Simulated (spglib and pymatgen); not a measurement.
## BaYFe₂O₅ in P4/mmm

Space group P4/mmm (No. 123); a = b = 3.984 Å, c = 7.611 Å, α = β = γ = 90.00°

```tsv
atom	site	symmetry	x	y	z
Ba	1a	4/mmm	0.0000	0.0000	0.0000
Y	1b	4/mmm	0.0000	0.0000	0.5000
Fe	2h	4mm	0.5000	0.5000	0.2682
O	4i	2mm.	0.0000	0.5000	0.3136
O	1c	4/mmm	0.5000	0.5000	0.0000
```

Q: Decompose the zone-centre vibrations into irreducible representations and say which are IR or Raman active.

A: Point group 4/mmm, 9 atoms in the primitive cell, 27 modes. Γ = 2A1g + B1g + 3Eg + 5A2u + B2u + 6Eu. Acoustic: A2u + Eu. IR active: 4A2u + 5Eu. Raman active: 2A1g + B1g + 3Eg. Silent: B2u. (Labels as in phonopy's character tables, standard setting.)

Coordinates from mp-20946 of the Materials Project (computed, not measured). Worked out with spglib and pymatgen to 0.01 Å.
